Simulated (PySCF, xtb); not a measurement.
CH5AlAsF, SMILES [CH3][Al]([F])[AsH2].

GFN2-xTB in xtb at its own geometry gives an orbital gap of 3.64 eV and a dipole moment of 2.07 D.

Coordinates come from a B3LYP-D3(BJ)/def2-SVP optimisation. The structure was generated by enumeration; whether it is a known compound was not checked.

Problem. What does PBE/def2-TZVP in PySCF give? (Estimate from the structure and the level; the computed values follow.)

Solution. gap 4.55 eV (levels -6.17 and -1.62 eV), dipole 1.75 D.
